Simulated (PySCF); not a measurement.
Gas-phase reaction: 2 InBr₃ + O ⇌ In₂O + 3 Br₂

Computed with PySCF and rigid-rotor harmonic-oscillator thermochemistry at 1 bar. † marks an energy on the PBE0/def2-TZVP geometry and frequencies. MP2 freezes the core. Open shells (unrestricted): O (multiplicity 3); the rest are closed-shell singlets. Spin-orbit splitting is ignored; it lowers the true energy and changes the entropy of O. In: scalar-relativistic def2 core potential, no spin-orbit coupling. Br: all electrons, no relativistic terms. MP2 isn't extrapolated to the basis-set limit.

ωB97M-V/def2-TZVP† gives ΔH°(298 K) = 351 kJ.

Problem. What do MP2/def2-SVP†, LDA/def2-TZVP†, PBE0/def2-QZVP† give?

Solution. MP2/def2-SVP†: 466 kJ; LDA/def2-TZVP†: 202 kJ; PBE0/def2-QZVP†: 339 kJ. For scale, ΔH°(298 K) is 351 kJ at this level, 372 kJ at ωB97X-V/def2-TZVP†, and runs from -250 to 666 kJ over the 18 levels computed.
